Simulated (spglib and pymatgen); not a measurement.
CaGe2O5 in C2/c

Space group C2/c (No. 15); a = 6.563 Å, b = 8.806 Å, c = 6.896 Å, α = γ = 90.00°, β = 113.19°

```json
[
 {"atom": "Ca", "site": "4e", "symmetry": "2", "x": "0.0000", "y": "0.6710", "z": "0.2500"},
 {"atom": "Ge", "site": "4e", "symmetry": "2", "x": "0.0000", "y": "0.3151", "z": "0.2500"},
 {"atom": "Ge", "site": "4a", "symmetry": "-1", "x": "0.0000", "y": "0.0000", "z": "0.0000"},
 {"atom": "O", "site": "8f", "symmetry": "1", "x": "0.1051", "y": "0.2020", "z": "0.1012"},
 {"atom": "O", "site": "8f", "symmetry": "1", "x": "0.3066", "y": "0.0598", "z": "0.5734"},
 {"atom": "O", "site": "4e", "symmetry": "2", "x": "0.0000", "y": "0.0687", "z": "0.7500"}
]
```

Q: How many optical modes are there at Γ, of which symmetry, and which show in IR and Raman spectra?

A: Point group 2/m, 16 atoms in the primitive cell, 48 modes. Γ = 9Ag + 12Bg + 12Au + 15Bu. Acoustic: Au + 2Bu. IR active: 11Au + 13Bu. Raman active: 9Ag + 12Bg. Silent: none. (Labels as in phonopy's character tables, standard setting.)

Structure: Materials Project mp-3707, relaxed with DFT. Worked out with spglib and pymatgen to 0.01 Å.
